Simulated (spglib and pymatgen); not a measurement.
Space group Pnma (No. 62); a = 6.8523 Å, b = 4.2218 Å, c = 7.4363 Å, α = 90.00°, β = 90.00°, γ = 90.00°

| atom | site | symmetry | x | y | z |
|---|---|---|---|---|---|
| Y | 4c | .m. | 0.0017 | 0.2500 | 0.8126 |
| Si | 4c | .m. | 0.2999 | 0.2500 | 0.1091 |
| Ir | 4c | .m. | 0.1562 | 0.2500 | 0.4335 |

### Question
Describe the stacking of atomic layers parallel to (001) and the surface mesh of an ideal cut.

### Answer
Surface mesh 4.222 Å × 6.852 Å, angle 90.0°, area 28.93 Å². The stacking repeats (up to a lateral shift) every 7.436 Å. Layers (atoms within 0.1 Å grouped), per mesh:

| layer | height (Å) | atoms | gap to next (Å) |
|---|---|---|---|
| 1 | 0.00 | Ir | 0.32 |
| 2 | 0.32 | Si | 0.58 |
| 3 | 0.90 | Y | 0.93 |
| 4 | 1.83 | Y | 0.58 |
| 5 | 2.41 | Si | 0.32 |
| 6 | 2.73 | Ir | 0.99 |
| 7 | 3.72 | Ir | 0.32 |
| 8 | 4.03 | Si | 0.58 |
| 9 | 4.62 | Y | 0.93 |
| 10 | 5.55 | Y | 0.58 |
| 11 | 6.13 | Si | 0.32 |
| 12 | 6.45 | Ir | 0.99 |

Coordinates from mp-1102268 of the Materials Project (computed, not measured). By spglib and pymatgen, symprec 0.01 Å.
